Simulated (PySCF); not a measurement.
CF₃I, SMILES FC(F)(F)I.

Geometry: PBE0-D3(BJ)/def2-SVP. The def2 effective core potentials stand for the cores of I; spin–orbit coupling is left out.

These are ωB97X/def2-TZVP in PySCF values and carry that method's errors.

Symmetry labels are those of the subgroup Cs that the program uses (full group C3v).

Computed valence orbital energies around the gap with their symmetry:
| orbital | symmetry | energy (eV) |
|---|---|---|
| HOMO−7 | A' | -16.74 |
| HOMO−6 | A" | -16.74 |
| HOMO−5 | A' | -15.73 |
| HOMO−4 | A" | -15.73 |
| HOMO−3 | A" | -15.04 |
| HOMO−2 | A' | -12.66 |
| HOMO−1 | A" | -10.50 |
| HOMO | A' | -10.50 |
| LUMO | A' | 0.32 |
| LUMO+1 | A' | 5.02 |
| LUMO+2 | A" | 5.11 |
| LUMO+3 | A' | 5.11 |
